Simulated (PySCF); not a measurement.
C4H7BO, SMILES C1C(=CB1O)C. Heavy atoms are numbered as in [CH3:1][C:2]1=[CH:3][B:4]([OH:5])[CH2:6]1. Hydrogens are named by the atom that carries them.

Geometry optimised at PBE0-D3(BJ)/def2-SVP. The structure was generated by enumeration, and PubChem lists no compound with its InChIKey, so it may never have been made. Other conformers were not sampled.

The numbers are results of PySCF with ωB97X/def2-TZVP, not measurements.

ESP charges are fitted to the potential on shells at 1.4 to 2.0 van der Waals radii. Atomic charges (e), one atom of each kind:

| atom | Löwdin | ESP fit | Mulliken | IAO | meta-Löwdin |
|---|---|---|---|---|---|
| C1 (CH3) | -0.26 | -0.70 | -0.34 | -0.43 | -0.34 |
| C2 | -0.10 | 0.58 | 0.03 | 0.12 | 0.13 |
| C3 (CH) | -0.05 | -0.78 | -0.37 | -0.37 | -0.31 |
| B4 | -0.68 | 0.62 | 0.41 | 0.41 | 0.33 |
| O5 (OH) | 0.21 | -0.68 | -0.43 | -0.53 | -0.49 |
| C6 (CH2) | -0.14 | -0.50 | -0.35 | -0.44 | -0.36 |
| H on C1 | 0.14 | 0.18 | 0.13 | 0.15 | 0.13 |
| H on C3 | 0.13 | 0.24 | 0.11 | 0.14 | 0.11 |
| H on O5 | 0.21 | 0.44 | 0.33 | 0.37 | 0.35 |
| H on C6 | 0.14 | 0.11 | 0.10 | 0.13 | 0.10 |

Q: Give the Mayer and Wiberg (Löwdin basis) orders of the bonds. (Estimate from the structure and the level; the computed values follow.)

A: 
```csv
bond,Mayer,Wiberg
C1–C2,0.91,1.28
C2–C3,1.79,1.75
C3–B4,1.08,1.23
B4–O5,1.35,2.04
C2–C6,0.94,1.09
B4–C6,0.94,1.12
```
